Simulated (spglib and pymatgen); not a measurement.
Space group Pmn2₁ (No. 31); a = 3.5186 Å, b = 6.3023 Å, c = 15.0058 Å, α = β = γ = 90.00°

```tsv
atom	site	symmetry	x	y	z
Te	2a	m..	0.0000	0.2042	0.4102
Te	2a	m..	0.0000	0.3027	0.8693
Te	2a	m..	0.5000	0.1423	0.1459
Te	2a	m..	0.0000	0.6480	0.1048
W	2a	m..	0.0000	0.0440	0.0147
W	2a	m..	0.5000	0.3996	0.0003
```

In the conventional cell, repeated periodically, the Te atom at (0.0000, 0.6480, 0.1048) of the first cell is removed; no atom relaxes.

### Question
Which space group has the crystal after this change?

### Answer
Monoclinic, point group m (order 2, from 4), Pearson symbol mP11. (No energy is implied.) Sites in one of the equivalent settings:

Space group Pm (No. 6); a = 6.3023 Å, b = 3.5186 Å, c = 15.0058 Å, α = β = γ = 90.00°

```csv
atom,site,symmetry,x,y,z
Te,1b,m,0.7958,0.5000,0.9102
Te,1a,m,0.2042,0.0000,0.4102
Te,1b,m,0.6973,0.5000,0.3693
Te,1a,m,0.3027,0.0000,0.8693
Te,1a,m,0.8577,0.0000,0.6459
Te,1b,m,0.1423,0.5000,0.1459
Te,1b,m,0.3520,0.5000,0.6048
W,1b,m,0.9560,0.5000,0.5147
W,1a,m,0.0440,0.0000,0.0147
W,1b,m,0.3996,0.5000,0.0003
W,1a,m,0.6004,0.0000,0.5003
```

Coordinates from mp-22693 of the Materials Project (computed, not measured). (spglib and pymatgen; tolerance 0.01 Å.)
